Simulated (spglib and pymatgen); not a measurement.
Space group P6₃/mmc (No. 194); a = 5.6560 Å, b = 5.6560 Å, c = 18.7143 Å, α = 90.00°, β = 90.00°, γ = 120.00°

```
atom  site  symmetry       x       y       z
----  ----  --------  ------  ------  ------
K       4e       3m.  0.0000  0.0000  0.1456
K       2d      -6m2  0.6667  0.3333  0.2500
K       4f       3m.  0.6667  0.3333  0.0489
P       4f       3m.  0.3333  0.6667  0.1225
Au      2c      -6m2  0.3333  0.6667  0.2500
```

The cell is strained by +3 % along [001]; perpendicular directions and fractional coordinates are kept.

Task: Which space group has the crystal after this change?

Result: Hexagonal, point group 6/mmm (order 24, from 24), Pearson symbol hP16. Sites in one of the equivalent settings:

Space group P6₃/mmc (No. 194); a = 5.656 Å, b = 5.656 Å, c = 19.276 Å, α = 90.00°, β = 90.00°, γ = 120.00°

| atom | site | symmetry | x | y | z |
|---|---|---|---|---|---|
| K | 4e | 3m. | 0.0000 | 0.0000 | 0.1456 |
| K | 2d | -6m2 | 0.6667 | 0.3333 | 0.2500 |
| K | 4f | 3m. | 0.6667 | 0.3333 | 0.0489 |
| P | 4f | 3m. | 0.3333 | 0.6667 | 0.1225 |
| Au | 2c | -6m2 | 0.3333 | 0.6667 | 0.2500 |

Coordinates from mp-14624 of the Materials Project (computed, not measured). (spglib and pymatgen; tolerance 0.01 Å.)
